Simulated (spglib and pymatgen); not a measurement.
Film: TbSb2Pd, P4/nmm, origin choice 1 (No. 129), a = b = 4.4949 Å, c = 9.4830 Å, α = β = γ = 90.00°.

Substrate: Si, Fd-3m, origin choice 1 (No. 227), a = b = c = 5.4437 Å, α = β = γ = 90.00°; face (110).

Q: How well do low-index faces of TbSb2Pd match Si (110)? Give a small common cell within about 3 % in length and 1 % in angle.

A: Several could match; the one computed here: lattice matching after Zur and McGill, cells up to 250 Å², about 3 % in length and 1 % in angle, strain as put on the film; geometry alone, chemistry at the interface ignored.

| film face | film meshes | substrate meshes | area (Å²) | side 1 (Å) | side 2 (Å) | angle (°) | strain 1 (%) | strain 2 (%) |
|---|---|---|---|---|---|---|---|---|
| (001) | none | – | – | – | – | – | – | – |
| (100) | 3 | 6 | 125.7 | 9.43 | 13.33 | 90.0 | -0.6 | -1.1 |
| (110) | none | – | – | – | – | – | – | – |
| (101) | none | – | – | – | – | – | – | – |

Si: The structure is the DFT-relaxed one (GGA, GGA+U or r2SCAN) of Materials Project entry mp-149.

Coordinates from mp-1095192 of the Materials Project (computed, not measured). Worked out with spglib and pymatgen to 0.01 Å.
